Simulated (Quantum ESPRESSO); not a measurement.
Field gradients of Cs$_{3}$YF$_{6}$ from PBE PAW (JTH datasets; density from pw.x of a modified build of Quantum ESPRESSO, gradients reconstructed from it by a script), 22.5 Ha, k-mesh 4×4×4 through Γ:

```
CELL_PARAMETERS angstrom
      0.00000     4.95559     4.95559
      4.95559     0.00000     4.95559
      4.95559     4.95559     0.00000
ATOMIC_POSITIONS crystal
  Cs 0.75000 0.75000 0.75000
  Cs 0.25000 0.25000 0.25000
  Cs 0.50000 0.50000 0.50000
  Y  0.00000 0.00000 0.00000
  F  0.78176 0.21824 0.21824
  F  0.21824 0.78176 0.78176
  F  0.21824 0.78176 0.21824
  F  0.78176 0.21824 0.78176
  F  0.21824 0.21824 0.78176
  F  0.78176 0.78176 0.21824
```
The cell comes from the Materials Project (a computed structure). It is Cs3YF6 in Fm-3m; whether this form has been observed was not checked. Stability against distortions was not tested. The run has no spin polarisation.

Vzz is the sum of three terms, each taken along its main axis: the smooth valence density, the ions (nucleus and frozen core) with the augmentation charges of all other spheres, and the all-electron minus smooth density in the atom's own sphere. The split hangs on the datasets.  Cores are frozen. Against all-electron runs on small test molecules, this scheme's |Vzz| missed by −6 to +4 % (−29 % in KF) on F.

| site | smooth valence density | ions and other spheres | own sphere | Vzz (a.u.) |
|---|---|---|---|---|
| F (atoms 5, 6, 7, 8, 9, 10) | -0.408 | 0.416 | ? | ? |

**Question.** Some entries are withheld; supply them.

**Answer.** 
- F (atoms 5, 6, 7, 8, 9, 10), own sphere: -0.056
- F (atoms 5, 6, 7, 8, 9, 10), Vzz (a.u.): -0.048
